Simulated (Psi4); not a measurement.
ClO3Re (SMILES [O]=[Re](=[O])(=[O])[Cl]), singlet, at a GFN2-xTB geometry (such geometries of metal compounds can be far from the true shape) (core potentials on Re); CAM-B3LYP/def2-SVPD run with Psi4.

Input for Psi4:
```
memory 2 GB

molecule mol {
0 1
Re    0.168127   -0.013475   -0.119101
O     1.159726    1.265713    0.262769
O     0.904925   -1.467002    0.212262
O    -0.329928    0.062255   -1.703911
Cl   -1.558074    0.124877    1.103743
}

set {
  basis def2-svpd
  reference rks
}

energy('cam-b3lyp')
print_variables()
```

It wrote (shortened):

```
   => Loading Basis Set <=

    Name: DEF2-SVPD
    Role: ORBITAL
    Keyword: BASIS

    !!!  WARNING: ECP capability is in beta. Please check occupations closely.  !!!

         ---------------------------------------------------------
                                   SCF
               by Justin Turney, Rob Parrish, Andy Simmonett
                          and Daniel G. A. Smith
                              RKS Reference
         ---------------------------------------------------------

  ==> Geometry <==

    Molecular point group: c1
    Full point group: C1

    Geometry (in Angstrom), charge = 0, multiplicity = 1:

       Center              X                  Y                   Z               Mass
    ------------   -----------------  -----------------  -----------------  -----------------
         RE           0.150732287459    -0.012080975376    -0.106779006909   186.955750100000
         O            1.142331287459     1.267107024624     0.275090993091    15.994914619570
         O            0.887530287459    -1.465607975376     0.224583993091    15.994914619570
         O           -0.347322712541     0.063649024624    -1.691589006909    15.994914619570
         CL          -1.575468712541     0.126271024624     1.116064993091    34.968852682000

  Running in c1 symmetry.

  Rotational constants: A =      0.13987  B =      0.07651  C =      0.07651 [cm^-1]
  Rotational constants: A =   4193.14641  B =   2293.58013  C =   2293.57968 [MHz]
  Nuclear repulsion =  285.660828118889526

  Charge       = 0
  Multiplicity = 1
  Electrons    = 56
  Nalpha       = 28
  Nbeta        = 28

  ==> Algorithm <==

  SCF Algorithm Type is DF.
  DIIS enabled.
  MOM disabled.
  Fractional occupation disabled.
  Guess Type is SAD.
  Energy threshold   = 1.00e-06
  Density threshold  = 1.00e-06
  Integral threshold = 1.00e-12

  ==> Primary Basis <==

  Basis Set: DEF2-SVPD
    Blend: DEF2-SVPD
    Number of shells: 51
    Number of basis functions: 131
    Number of Cartesian functions: 144
    Spherical Harmonics?: true
    Max angular momentum: 3

  Core potential: DEF2-SVPD
    Number of shells: 4
    Number of ECP primitives: 10
    Number of ECP core electrons: 60
    Max angular momentum: 3

  ==> DFT Potential <==

   => LibXC <=

    Version 7.1.2
    S. Lehtola, C. Steigemann, M. J. T. Oliveira, and M. A. L. Marques,  SoftwareX 7, 1–5 (2018) (10.1016/j.softx.2017.11.002)

   => Composite Functional: CAM-B3LYP <=

[...]
   @DF-RKS iter   7:  -763.86034779896579   -3.88102e-04   9.67315e-05 DIIS
   @DF-RKS iter   8:  -763.86039799774858   -5.01988e-05   4.48162e-05 DIIS
   @DF-RKS iter   9:  -763.86041088717138   -1.28894e-05   8.63859e-06 DIIS
   @DF-RKS iter  10:  -763.86041155514272   -6.67971e-07   3.53825e-06 DIIS
   @DF-RKS iter  11:  -763.86041167462190   -1.19479e-07   9.82685e-07 DIIS
  Energy and wave function converged.

  ==> Post-Iterations <==

   Electrons on quadrature grid:
      Ntotal   =   55.9999959469 ; deviation = -4.053e-06

    Orbital Energies [Eh]
    ---------------------

    Doubly Occupied:

[...]
      28A     -0.431017

    Virtual:

[...]
     131A    504.476553

    Final Occupation by Irrep:
              A
    DOCC [    28 ]
    NA   [    28 ]
    NB   [    28 ]

  @DF-RKS Final Energy:  -763.86041167462190

   => Energetics <=

    Nuclear Repulsion Energy =            285.6608281188895262
    One-Electron Energy =               -1645.0126338032982858
    Two-Electron Energy =                 642.0325056058012478
    DFT Exchange-Correlation Energy =     -46.5411115960145594
    Empirical Dispersion Energy =           0.0000000000000000
    VV10 Nonlocal Energy =                  0.0000000000000000
    Total Energy =                       -763.8604116746219006

Computation Completed

Properties will be evaluated at   0.000000,   0.000000,   0.000000 [a0]

Properties computed using the SCF density matrix

 Multipole Moments:

 ------------------------------------------------------------------------------------
     Multipole            Electronic (a.u.)      Nuclear  (a.u.)        Total (a.u.)
 ------------------------------------------------------------------------------------

 L = 1.  Multiply by 2.5417464519 to convert [e a0] to [Debye]
 Dipole X            :         20.3059474          -20.9035323           -0.5975849
 Dipole Y            :         -1.6266625            1.6753884            0.0487260
 Dipole Z            :        -14.3859837           14.8080973            0.4221136
 Magnitude           :                                                    0.7332542

 ------------------------------------------------------------------------------------

  Variable Map:
  ----------------------------------------------------------------------------
[...]
  Array Variable Map:
  ----------------------------------------------------------------------------
[...]
[...]
```
